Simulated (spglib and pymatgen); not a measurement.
ZnCrFeO4: one structure

```yaml
crystal:
  lattice:
    - [-3.00639, 3.01918, 4.25277]
    - [3.00639, -3.01918, 4.25277]
    - [3.00639, 3.01918, -4.25277]
  atoms:
    - { symbol: Zn, position: [0.12258, 0.87258, 0.25000] }
    - { symbol: Zn, position: [0.87742, 0.12742, 0.75000] }
    - { symbol: Cr, position: [0.50000, 0.50000, 0.00000] }
    - { symbol: Cr, position: [0.00000, 0.50000, 0.50000] }
    - { symbol: Fe, position: [0.50000, 0.50000, 0.50000] }
    - { symbol: Fe, position: [0.50000, 0.00000, 0.00000] }
    - { symbol: O, position: [0.74002, 0.26308, 0.02306] }
    - { symbol: O, position: [0.25998, 0.73692, 0.97694] }
    - { symbol: O, position: [0.74002, 0.71696, 0.47694] }
    - { symbol: O, position: [0.25998, 0.28304, 0.52306] }
    - { symbol: O, position: [0.74085, 0.26214, 0.47871] }
    - { symbol: O, position: [0.25915, 0.73786, 0.52129] }
    - { symbol: O, position: [0.28343, 0.26214, 0.02129] }
    - { symbol: O, position: [0.71657, 0.73786, 0.97871] }
```

Q: Give the reciprocal lattice vectors (with 2π) and the volume of the Brillouin zone.

A: rows in 1/Å:
```
0.0000  1.0405  0.7387
1.0450  0.0000  0.7387
1.0450  1.0405  0.0000
```

Zone volume 1.606 Å⁻³.

Q: Reduce the Γ-centred 10×10×10 Monkhorst–Pack mesh by symmetry and time reversal: how many points are left?

A: 171 of 1000.

Coordinates from mp-1215793 of the Materials Project (computed, not measured). Analysis: spglib and pymatgen, 0.01 Å.
